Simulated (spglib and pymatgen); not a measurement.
Space group R-3m, hexagonal axes (No. 166); a = b = 7.053 Å, c = 17.802 Å, α = β = 90.00°, γ = 120.00°

```csv
atom,site,symmetry,x,y,z
Cr,9d,.2/m,0.5000,0.5000,0.5000
Cu,6c,3m,0.0000,0.0000,0.3701
Sb,3a,-3m,0.0000,0.0000,0.0000
S,6c,3m,0.0000,0.0000,0.2411
S,18h,.m,0.1616,0.3232,0.0921
```

Q: Generate every atomic position in the conventional cell.

A: 42 atoms, in fractional coordinates:

| atom | x | y | z |
|---|---|---|---|
| Cr | 0.0000 | 0.5000 | 0.5000 |
| Cr | 0.1667 | 0.3333 | 0.8333 |
| Cr | 0.1667 | 0.8333 | 0.8333 |
| Cr | 0.3333 | 0.1667 | 0.1667 |
| Cr | 0.5000 | 0.0000 | 0.5000 |
| Cr | 0.5000 | 0.5000 | 0.5000 |
| Cr | 0.6667 | 0.8333 | 0.8333 |
| Cr | 0.8333 | 0.1667 | 0.1667 |
| Cr | 0.8333 | 0.6667 | 0.1667 |
| Cu | 0.0000 | 0.0000 | 0.3701 |
| Cu | 0.0000 | 0.0000 | 0.6299 |
| Cu | 0.3333 | 0.6667 | 0.0368 |
| Cu | 0.3333 | 0.6667 | 0.2966 |
| Cu | 0.6667 | 0.3333 | 0.7034 |
| Cu | 0.6667 | 0.3333 | 0.9632 |
| Sb | 0.0000 | 0.0000 | 0.0000 |
| Sb | 0.3333 | 0.6667 | 0.6667 |
| Sb | 0.6667 | 0.3333 | 0.3333 |
| S | 0.0000 | 0.0000 | 0.2411 |
| S | 0.0000 | 0.0000 | 0.7589 |
| S | 0.3333 | 0.6667 | 0.4256 |
| S | 0.3333 | 0.6667 | 0.9078 |
| S | 0.6667 | 0.3333 | 0.0922 |
| S | 0.6667 | 0.3333 | 0.5744 |
| S | 0.0101 | 0.5051 | 0.7588 |
| S | 0.1616 | 0.3232 | 0.0921 |
| S | 0.1616 | 0.8384 | 0.0921 |
| S | 0.1717 | 0.3435 | 0.5746 |
| S | 0.1717 | 0.8283 | 0.5746 |
| S | 0.3232 | 0.1616 | 0.9079 |
| S | 0.3435 | 0.1717 | 0.4254 |
| S | 0.4949 | 0.5051 | 0.7588 |
| S | 0.4949 | 0.9899 | 0.7588 |
| S | 0.5051 | 0.0101 | 0.2412 |
| S | 0.5051 | 0.4949 | 0.2412 |
| S | 0.6565 | 0.8283 | 0.5746 |
| S | 0.6768 | 0.8384 | 0.0921 |
| S | 0.8283 | 0.1717 | 0.4254 |
| S | 0.8283 | 0.6565 | 0.4254 |
| S | 0.8384 | 0.1616 | 0.9079 |
| S | 0.8384 | 0.6768 | 0.9079 |
| S | 0.9899 | 0.4949 | 0.2412 |

Coordinates from mp-1226326 of the Materials Project (computed, not measured). Worked out with spglib and pymatgen to 0.01 Å.
